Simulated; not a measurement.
# Direct or indirect: ZnS (F-43m)

```
CELL_PARAMETERS angstrom
0.00000 2.70200 2.70200
2.70200 0.00000 2.70200
2.70200 2.70200 0.00000
ATOMIC_POSITIONS crystal
Zn 0.75000 0.75000 0.75000
S 0.00000 0.00000 0.00000
```

Method: PBE, independent particles, without spin-orbit coupling, line width 0.1 eV (Gaussian). The band structure gives a fundamental gap of 2.11 eV. The spectrum of vertical transitions near the edge:

```json
{"E (eV)": "1.62", "Im ε, E ∥ xyz": "0.00"}
{"E (eV)": "1.74", "Im ε, E ∥ xyz": "0.00"}
{"E (eV)": "1.86", "Im ε, E ∥ xyz": "0.00"}
{"E (eV)": "1.98", "Im ε, E ∥ xyz": "0.01"}
{"E (eV)": "2.10", "Im ε, E ∥ xyz": "0.14"}
{"E (eV)": "2.22", "Im ε, E ∥ xyz": "0.45"}
{"E (eV)": "2.34", "Im ε, E ∥ xyz": "0.67"}
{"E (eV)": "2.46", "Im ε, E ∥ xyz": "0.80"}
{"E (eV)": "2.58", "Im ε, E ∥ xyz": "0.91"}
{"E (eV)": "2.70", "Im ε, E ∥ xyz": "1.00"}
{"E (eV)": "2.82", "Im ε, E ∥ xyz": "1.09"}
{"E (eV)": "2.94", "Im ε, E ∥ xyz": "1.18"}
{"E (eV)": "3.06", "Im ε, E ∥ xyz": "1.27"}
{"E (eV)": "3.18", "Im ε, E ∥ xyz": "1.37"}
{"E (eV)": "3.30", "Im ε, E ∥ xyz": "1.47"}
{"E (eV)": "3.42", "Im ε, E ∥ xyz": "1.60"}
```

(1) Is the gap direct or indirect, and about where do vertical transitions set in?

Answers

(1) Direct: the band path has its least direct gap at the fundamental one, 2.11 eV, and the curves rise from there. Lines are broadened by 0.1 eV, which spreads the edge.

What the underlying runs cost (PBE, ZnS, 2 atoms, k-mesh 7×7×7, cutoff 420 eV), all on 4 threads of Arm Neoverse V2, shared host:

| run | dense mesh | wall time |
| --- | --- | --- |
| SCF and bands | – | 0.87 s |
| SCF and optical response | 10×10×10 | 6.3 s |

[Logs are printed without paths, hosts, clocks, repeated set-up lines and the standing remarks that a program may print on its own settings, such as how far it seeks lower states.]
